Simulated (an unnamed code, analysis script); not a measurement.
# Easy axis and orbital moments of a free-standing triangular Re monolayer, spacing 3.288 Å, part 2 of 2

Wanted: the easy axis, the anisotropy energy and the orbital moments of a free-standing triangular Re monolayer, spacing 3.288 Å, with the cost of each level.

unnamed code; LDA, PAW set soft_1 (files made for PBE).

So far, largest orbital moment of the d or f shell (μB): step 4 (moments along the normal, mesh 13×13×1) 0.210; step 5 (direction in plane, along a) 0.188; step 6 (direction in plane, across a) 0.190; step 7 (k-mesh 19×19×1) 0.210.

**8. Force theorem on 19×19×1**

Level of this step: unnamed-code DFT, anisotropy from one collinear run by second variation and the force theorem; LDA, PAW set soft_1; PAW set soft_1 (unnamed code).

The force theorem adds spin–orbit coupling to the states of one collinear run, with charge and longitudinal magnetisation frozen, and gives all directions at once.

Contents of input.yaml:

```yaml
crystal:
  lattice:
    - [3.288, 0.0, 0.0]
    - [-1.644, 2.847492, 0.0]
    - [0.0, 0.0, 14.0]
  atoms:
    - { symbol: Re, position: [0.0, 0.0, 0.5], spin: 2.0 }
magnetization:
  spin_polarized: true
kpoints:
  mp_grid: { grid: [19, 19, 1] }
hamiltonian:
  xc: lda
  pseudopotentials: { kind: paw, paw: { folder: soft_1 }, xc_functional: pbe }
scf:
  occupations: { method: fermi_dirac, width: 0.1 }
  max_iter: 120
  convergence: { dr2_threshold: 1.0e-08 }
  lower_state_search: "off"
basis:
  ecutwfc: 420.0
output:
  eigenstates:
    nscf_kmesh: { grid: [19, 19, 1] }
    top_band: c60
    magnetocrystalline_anisotropy:
      directions:
        - [0, 0, 1]
        - [1.0, 0.0, 0.0]
        - [0.0, 1.0, 0.0]
        - [0.707107, 0.0, 0.707107]
checkpoint:
  read: start
```

On the command line:

```console
$ dft run input.yaml --threads 1 --pin off --max-ram 2048MiB --backend cpu --events-out ev --progress --plain --runs-dir out
```

Numbers of over 12 decimals in the logs are rounded to 6 here.

The program printed:

```text
Warning: checkpoint.read: spin seed differs: saved 497128181224…, current <digest>; the loaded state replaces the seed-built initial guess (but the starting_ns of a DFT+U solve that opens without the state's occupation matrices), so the run may converge into the producing seed's basin, or, where the symmetry group that follows from this deck's starting moments and starting_ns does not hold the saved magnetisation, lo [...]
[...]
Crystal: 1 atoms, lattice volume = 131.076 Å³
Basis set: ecut = 420 eV, 2627 PW (Γ)
Bands: 13, of which v1, the nominal top of the filled ones, is band 8 counted from 1 (7 counted from 0)
Symmetry: 24 space group operations
[...]
k-points: 40 of 361
[...]
SCF iter   1: F=—  HF=-10601.925980 eV  |F-HF|=—  |Δ(HF+E_count)|=         —  Δρ=2.07e-7 (↑2.07e-7 ↓2.01e-7)  dr2=3.29e-11  dr2_m=4.52e-11  M=2.372 μB ∫|m|=2.372 μB  β_m=0.30  ethr=7.09e-8  ⟨swp⟩=3.8  Hψ=9287  notcnv=0
eigensolver tolerance schedule: the retry pair's looser diagonalisation over-reported the residual by 323326.31 of it (diagonalisation noise at an unbounded share of the residual, at the tolerance the schedule requests for it); recorded, not acted on — ethr = c·dr2/N_el stays at c = 1.0e-1
[...]
SCF iter   2: F=—  HF=-10601.925980 eV  |F-HF|=—  |Δ(HF+E_count)|=   3.01e-7  Δρ=1.86e-7 (↑1.86e-7 ↓1.76e-7)  dr2=1.20e-11  dr2_m=3.72e-11  M=2.372 μB ∫|m|=2.372 μB  β_m=0.47  ethr=1.00e-12  ⟨swp⟩=7.1  Hψ=4368  notcnv=0
SCF iter   3: F=-10601.925980 eV  HF=-10601.925980 eV  |F-HF|=2.00e-11  |Δ(HF+E_count)|=  3.09e-11  Δρ=1.79e-7 (↑1.79e-7 ↓1.44e-7)  dr2=7.99e-12  dr2_m=3.05e-11  M=2.372 μB ∫|m|=2.372 μB  ethr=1.00e-12  ⟨swp⟩=1.0  Hψ=2502  notcnv=0
SCF 1 converged in 3 iterations: F = -10601.925980 eV  dr2 = 7.99e-12
[...]
NSCF: frozen V_eff on 40 k-points
Magnetocrystalline anisotropy: 0 of 40 k-points coupled
Magnetocrystalline anisotropy: 40 of 40 k-points coupled
SCF converged after 3 iterations
Magnetization: 2.3722 μB (8.6861 up, 6.3139 down)
Absolute magnetization: 2.3725 μB (∫|ρ↑−ρ↓|, with the PAW one-centre terms)
[...]
Per-site moments (μB) at R_I (Å): [(2.004757, 1.356300)]
Free energy (F): -10601.925980 eV
[...]
Internal energy: -10601.818706 eV  (E = F + TS)
E sigma→0 (E₀):  -10601.872343 eV
Entropy (-TS):   -0.107275 eV (-107.275 meV/atom)
Fermi energy:    -1.902294 eV
[...]
--- Band table (eV; the first three rows and the last of 80) ---
  k-point 0 ↑: bands = [... 4 lower, -6.8274, -3.4394, -2.7178, -2.7178, -1.6168, -1.6168, -0.7479, 2.9780, ... 1 higher]
  k-point 1 ↑: bands = [... 4 lower, -6.7547, -3.4208, -2.7538, -2.6700, -1.7951, -1.6282, -0.5438, 3.0258, ... 1 higher]
  k-point 2 ↑: bands = [... 4 lower, -6.5401, -3.3673, -2.8504, -2.5289, -2.1269, -1.6610, -0.1320, 3.1690, ... 1 higher]
  k-point 39 ↓: bands = [... 4 lower, -2.4264, -2.1742, -1.9050, -1.6652, -0.6911, 2.0050, 4.0966, 5.0375, ... 1 higher]
```

It took 19 s on 1 thread of Intel Xeon 6975P-C (Granite Rapids), shared host; peak memory 0.55 GiB.

magnetocrystalline_anisotropy.tsv:

```text
# direction_x	direction_y	direction_z	energy_mev	energy_tetrahedra_mev	beyond_first_order_mev	atom_0_mev	spread_mev	spread_tetrahedra_mev	orbital_0_along_direction_mub
# format = dft-magnetocrystalline-anisotropy/3
# nscf_kmesh_grid = 19 19 1
# nscf_kmesh_shift = 0 0 0
# n_bands = 68
# occupation_method = fermi_dirac
# smearing_width_ev = 0.1
# xc_rung = lda
# a1_ang = 3.288 0 0
# a2_ang = -1.644 2.84749 0
# a3_ang = 0 0 14
# atom = 0 Re 0 0 0.5
# kernel_functional = own
# kernel_scale = 1.06097
# goldstone_residual = 0.0253824
# bands_end_over_fermi_ev = 32.2216
# easy_direction_run = 0
# easy_direction_tetrahedra = 0
0	0	1	0	0	0.765916	0	0	0	0.148374
1	0	0	24.2014	22.5457	1.13299	11.8815	0.865123	4.3125	0.154188
0	1	0	24.2849	23.4926	1.13425	11.901	1.0373	4.93475	0.156125
0.707107	0	0.707107	12.4151	12.1927	0.658961	6.33877	0.268335	3.24392	0.159716
```

**9. Moments along the normal, mesh 25×25×1**

The anisotropy is a small difference of large sums over k, so the mesh is changed to 25×25×1.

input.yaml, the sections that differ from step 8:

```yaml
crystal:
  lattice:
    - [3.288, 0.0, 0.0]
    - [-1.644, 2.847492, 0.0]
    - [0.0, 0.0, 14.0]
  atoms:
    - { symbol: Re, position: [0.0, 0.0, 0.5], spin: 2.0, spin_axis: [0.0, 0.0, 1.0] }
kpoints:
  mp_grid: { grid: [25, 25, 1] }
hamiltonian:
  xc: lda
  pseudopotentials: { kind: paw_fr, paw: { folder: soft_1 }, xc_functional: pbe }
magnetization:
  noncollinear: true
  spin_orbit: true
output:
  hubbard: { sites: [{ species: Re, l: d }] }
# scf, basis: as in step 8
# checkpoint: removed
```

The program printed:

```text
[...]
Crystal: 1 atoms, lattice volume = 131.076 Å³
Basis set: ecut = 420 eV, 2627 PW (Γ)
Bands: 24, of which v1, the nominal top of the filled ones, is band 15 counted from 1 (14 counted from 0)
Symmetry: 12 space group operations + 12 with time reversal
[...]
k-points: 65 of 625 (time reversal used)
Projection manifold: j_resolved (fully-relativistic pseudo-atomic orbitals)
[...]
k-point 1: bands = [... 11 lower, -3.1224, -2.5092, -2.3560, -2.3318, -1.6768, -1.4431, -1.2686, -0.7316, ... 5 higher]
  k-point 2: bands = [... 11 lower, -3.1227, -2.5209, -2.3659, -2.3344, -1.6646, -1.5881, -1.3062, -0.9757, ... 5 higher]
  k-point 64: bands = [... 11 lower, -2.9257, -2.7176, -2.4918, -2.3208, -1.9956, -1.7542, -0.8544, 1.1669, ... 5 higher]
--- Occupation matrices: 1 shell (Löwdin-built; ε = 2.00e-2, provisional) ---
  Re0 d_5D: site group D6h (6/mmm)
[...]
[key lines of the parts left out:]
SCF converged after 23 iterations
Magnetization: |M| = 1.8655 μB,  M = (+0.0000, +0.0000, +1.8655) μB
Free energy (F): -10627.948623 eV
Fermi energy:    -1.970931 eV
```

Elapsed: 43 s, on 1 thread; peak memory 0.71 GiB.

It ends ferromagnetic, with 1.58 μB on the largest site. The orbital moment of Re no. 1 has a size of 0.21 μB.

**10. Moments along the normal, mesh 33×33×1**

The anisotropy is a small difference of large sums over k, so the mesh is changed to 33×33×1.

Edit input.yaml of step 9 so:

```diff
@@ -8,3 +8,3 @@
 kpoints:
-  mp_grid: { grid: [25, 25, 1] }
+  mp_grid: { grid: [33, 33, 1] }
 hamiltonian:
```

The program printed:

```text
[...]
Crystal: 1 atoms, lattice volume = 131.076 Å³
Basis set: ecut = 420 eV, 2627 PW (Γ)
Bands: 24, of which v1, the nominal top of the filled ones, is band 15 counted from 1 (14 counted from 0)
Symmetry: 12 space group operations + 12 with time reversal
[...]
k-points: 108 of 1089 (time reversal used)
Projection manifold: j_resolved (fully-relativistic pseudo-atomic orbitals)
[...]
k-point 1: bands = [... 11 lower, -3.1237, -2.5086, -2.3584, -2.3275, -1.6782, -1.4167, -1.2501, -0.6833, ... 5 higher]
  k-point 2: bands = [... 11 lower, -3.1219, -2.5125, -2.3489, -2.3448, -1.6712, -1.5167, -1.2939, -0.8512, ... 5 higher]
  k-point 107: bands = [... 11 lower, -2.9436, -2.7141, -2.4346, -2.3746, -1.9652, -1.7908, -0.8511, 1.1566, ... 5 higher]
--- Occupation matrices: 1 shell (Löwdin-built; ε = 2.00e-2, provisional) ---
  Re0 d_5D: site group D6h (6/mmm)
[...]
[key lines of the parts left out:]
SCF converged after 23 iterations
Magnetization: |M| = 1.8667 μB,  M = (+0.0000, -0.0000, +1.8667) μB
Free energy (F): -10627.948522 eV
Fermi energy:    -1.970085 eV
```

Run time: 71 s. Hardware: 1 thread; peak memory 0.91 GiB.

It ends ferromagnetic, with 1.58 μB on the largest site. The orbital moment of Re no. 1 has a size of 0.21 μB.

The spin–orbit runs not shown (10) differ from those above in the direction alone.

**11. Levels side by side**

Moments typed tilted by 45 degrees turned away from that direction in at least one run, so that direction is left out.

Directions (Cartesian, up to a sign that does not matter): normal = (0, 0, 1); in plane, along a = (1, 0, 0); in plane, across a = (0, 1, 0).

Energies by direction:

```csv
method,basis,mesh,smearing (eV),E normal (meV/cell),"E in plane, along a (meV/cell)","E in plane, across a (meV/cell)",cost of the runs that converged (core minutes)
self-consistent,PAW set soft_1,13x13x1,0.1,0,18.99,18.89,1.822
self-consistent,PAW set soft_1,19x19x1,0.1,0,19.48,19.4,3.531
force theorem,PAW set soft_1,19x19x1,0.1,0,24.2,24.28,0.313
self-consistent,PAW set soft_1,25x25x1,0.1,0,19.72,19.65,6.068
self-consistent,PAW set soft_1,33x33x1,0.1,0,19.8,19.72,9.831
```

Atoms are numbered from 1 in the order of the input (the log counts from 0); those that repeat these sizes, with either sign, are left out. Spin and orbital moments of the d and f shells:

```
         method           basis     mesh           direction      atom  shell spin along it (μB)  orbital moment along it (μB)
self-consistent  PAW set soft_1  13x13x1              normal  Re no. 1                     1.681                        0.2097
self-consistent  PAW set soft_1  13x13x1   in plane, along a  Re no. 1                     1.569                        0.1881
self-consistent  PAW set soft_1  13x13x1  in plane, across a  Re no. 1                      1.57                        0.1902
self-consistent  PAW set soft_1  19x19x1              normal  Re no. 1                     1.723                        0.2103
self-consistent  PAW set soft_1  19x19x1   in plane, along a  Re no. 1                     1.606                        0.1963
self-consistent  PAW set soft_1  19x19x1  in plane, across a  Re no. 1                     1.606                        0.1986
self-consistent  PAW set soft_1  25x25x1              normal  Re no. 1                     1.725                        0.2113
self-consistent  PAW set soft_1  25x25x1   in plane, along a  Re no. 1                     1.604                        0.1976
self-consistent  PAW set soft_1  25x25x1  in plane, across a  Re no. 1                     1.603                        0.1998
self-consistent  PAW set soft_1  33x33x1              normal  Re no. 1                     1.726                        0.2119
self-consistent  PAW set soft_1  33x33x1   in plane, along a  Re no. 1                     1.602                        0.1976
self-consistent  PAW set soft_1  33x33x1  in plane, across a  Re no. 1                     1.601                        0.1998
```

**12. Outcome**

```
easy direction among those tried, spin–orbit part         : normal
hardest less easiest direction, mesh 33x33x1              : 19.8 meV a cell of 1 atom
orbital moment of Re no. 1 along its axis, moments normal : 0.212 μB
```

The easy direction among those tried is normal, by 19.8 meV a cell against the hardest one tried, on the mesh 33x33x1. All levels agree on the spin–orbit part's easy direction. E(in plane, along a) − E(normal) runs from 19.0 to 24.2 meV over the levels, while their cost spans 0.31 to 9.8 core minutes. The size of the anisotropy is not settled between the levels. On Re no. 1 the orbital moment's part along the typed axis, for moments normal, is parallel to the spin, 12 % of it. Magnetic dipole terms are not in these energies. Point dipoles of the size of the site spins add -0.031 meV for «in plane, along a» and -0.031 meV for «in plane, across a» against «normal», which leaves the lowest direction as it is. All of this holds for the ferromagnetic order, the only one run; whether the real compound orders so is not tested. Energies are free energies at a smearing of 0.1 eV, and with partly filled levels differences shift, at times strongly, as the smearing goes to zero. The cell was taken as built, with atoms unrelaxed. In doubt: the program's search for lower states was switched off, so a lower magnetic state than those reached may exist.

[Logs and program files are shortened in this print: banners, set-up blocks, solver, clock and traceback lines can be left out without a mark of their own.]

[Logs are printed without paths, hosts, clocks, repeated set-up lines and the standing remarks that a program may print on its own settings, such as how far it seeks lower states.]

[Hosts, paths, dates, database ids (printed as entryN), source tags and the programs' standing remarks are cut or masked in the printed files.]
